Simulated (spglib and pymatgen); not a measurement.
A powder of Pr4CdNi is cubic.

Simulated powder pattern, Cu Kα, λ = 1.54184 Å (kinematic, ideal powder, no thermal factors, no anomalous dispersion; the 18 strongest lines at most, above 1 %, up to 2θ = 90°):

| 2θ (°) | I/Imax (%) |
|---|---|
| 27.76 | 29 |
| 31.28 | 57 |
| 33.23 | 100 |
| 36.27 | 28 |
| 38.00 | 6.2 |
| 46.28 | 6.2 |
| 50.01 | 7.1 |
| 53.54 | 12 |
| 55.67 | 50 |
| 56.92 | 13 |
| 66.39 | 16 |
| 68.27 | 7.1 |
| 69.39 | 7.3 |
| 72.69 | 3.0 |
| 80.90 | 5.2 |
| 82.65 | 8.5 |
| 83.70 | 14 |
| 85.44 | 13 |

Question: Assign Miller indices and find the cell.

Answer: Centring F, a = 14.010 Å, b = 14.010 Å, c = 14.010 Å, α = 90.00°, β = 90.00°, γ = 90.00°. Lines: 27.76° (331), 31.28° (422), 33.23° (511)+(333), 36.27° (440), 38.00° (531), 46.28° (711)+(551), 50.01° (731)+(553), 53.54° (733), 55.67° (660)+(822), 56.92° (555)+(751), 66.39° (933)+(755), 68.27° (10 2 0)+(862), 69.39° (951)+(773), 72.69° (10 4 0)+(864), 80.90° (973)+(11 3 3), 82.65° (884)+(12 0 0), 83.70° (11 5 1)+(777), 85.44° (10 6 4)+(12 2 2). The structure behind the pattern has space group F-43m (No. 216); the lines alone need not fix it.

The structure is the DFT-relaxed one (GGA, GGA+U or r2SCAN) of Materials Project entry mp-1209942. Worked out with spglib and pymatgen to 0.01 Å.
